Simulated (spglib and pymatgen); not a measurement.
Total pair distribution g(r) of the ideal crystal, all pairs weighted alike, broadened by a Gaussian of σ = 0.08 Å:

```
r (Å) | g(r)
      1.3 |  0.00
      1.4 |  0.01
      1.5 | ## 0.28
      1.6 | ############## 1.78
      1.7 | ############################## 3.77
      1.8 | ############################ 3.52
      1.9 | ############## 1.80
      2.0 | #### 0.47
      2.1 |  0.05
      2.2 |  0.01
      2.3 |  0.06
      2.4 | ## 0.22
      2.5 | ## 0.29
      2.6 | #### 0.44
      2.7 | ####### 0.83
      2.8 | ########## 1.28
      2.9 | ############# 1.59
      3.0 | ############## 1.75
      3.1 | ############### 1.86
      3.2 | ############## 1.73
      3.3 | ########### 1.34
      3.4 | ##### 0.67
      3.5 | ## 0.21
      3.6 | # 0.14
      3.7 | ## 0.26
      3.8 | #### 0.48
      3.9 | #### 0.53
      4.0 | ###### 0.76
      4.1 | ########### 1.41
      4.2 | ############ 1.54
      4.3 | ############ 1.46
      4.4 | ############# 1.60
      4.5 | ############ 1.51
      4.6 | ######## 1.05
      4.7 | ###### 0.81
      4.8 | ##### 0.66
      4.9 | ###### 0.70
      5.0 | ###### 0.81
      5.1 | ######## 0.99
      5.2 | ######## 1.03
      5.3 | ####### 0.83
      5.4 | ####### 0.92
      5.5 | ########## 1.23
      5.6 | ########### 1.44
      5.7 | ############ 1.53
      5.8 | ######### 1.18
      5.9 | ######## 1.04
      6.0 | ######### 1.13
```

Problem. Which structure gives this pair distribution?
(A) NaTl, Cmce (No. 64), a = 13.2086 Å, b = 13.8712 Å, c = 7.6683 Å, α = β = γ = 90.00°
(B) Na3B20, Cmmm (No. 65), a = 5.6753 Å, b = 18.6306 Å, c = 4.1263 Å, α = β = γ = 90.00°
(C) Na2Tl, C222₁ (No. 20), a = 8.8638 Å, b = 13.8753 Å, c = 11.5483 Å, α = β = γ = 90.00°
(D) Na3Hg2, P4₂/mnm (No. 136), a = b = 8.3785 Å, c = 7.7759 Å, α = β = γ = 90.00°

Solution. B, Na3B20, Cmmm (No. 65), a = 5.6753 Å, b = 18.6306 Å, c = 4.1263 Å, α = β = γ = 90.00°

Other candidates: Na2Tl, DFT-relaxed, Materials Project mp-30795; Na3Hg2, DFT-relaxed, Materials Project mp-17974; NaTl, DFT-relaxed, Materials Project mp-1192187.

The structure is the DFT-relaxed one (GGA, GGA+U or r2SCAN) of Materials Project entry mp-262. Worked out with spglib and pymatgen to 0.01 Å.
